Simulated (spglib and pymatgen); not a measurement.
```
NdCdPd
1.0
    7.69722     0.00000     0.00000
   -3.84861     6.66599     0.00000
    0.00000     0.00000     4.03005
Nd Cd Pd
3 3 3
Cartesian
  4.56653   0.00000   0.00000
  1.56535   2.71126   0.00000
 -2.28326   3.95473   0.00000
  1.93708   0.00000   2.01503
  2.88007   4.98843   2.01503
 -0.96854   1.67756   2.01503
  0.00000   4.44399   2.01503
  3.84861   2.22200   2.01503
  0.00000   0.00000   0.00000
```

Problem. Give the reciprocal lattice vectors (with 2π) and the volume of the Brillouin zone.

Solution. rows in 1/Å:
```
0.8163  0.4713  0.0000
0.0000  0.9426  0.0000
0.0000  0.0000  1.5591
```

Zone volume 1.200 Å⁻³.

Problem. Reduce the Γ-centred 4×4×6 Monkhorst–Pack mesh by symmetry and time reversal: how many points are left?

Solution. 16 of 96.

The structure is the DFT-relaxed one (GGA, GGA+U or r2SCAN) of Materials Project entry mp-1206604. By spglib and pymatgen, symprec 0.01 Å.
